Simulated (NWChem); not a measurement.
CH₂FNOSi; SMILES F[Si@H]1N=CO1

```xyz
7

F      0.0082     1.7986    -0.4723
Si    -0.0583     0.4560     0.4033
N     -1.1092    -0.8490    -0.1392
C      0.0060    -1.4588    -0.3239
O      1.1304    -0.7183    -0.0693
H     -0.0160     0.8392     1.8262
H      0.1649    -2.5000    -0.6448
```
Atoms are numbered in this order, from 1.

Computed with NWChem. Geometry: optimised at PBE0/def2-SVP. Level: B3LYP/def2-SVP with SMD (1 M gas to 1 M solution), gas-phase geometry. Reactions with the solvent are ignored.

For solvent toluene:

```
Item                              Value
--------------------------------  -----
solvation free energy (kcal/mol)   -2.6
dipole in solution (D)             1.52
```

Problem. How do the values read with solvent ethyl acetate instead?

Solution. 
| Property | Value |
|---|---|
| solvation free energy (kcal/mol) | -4.0 |
| dipole in solution (D) | 1.63 |
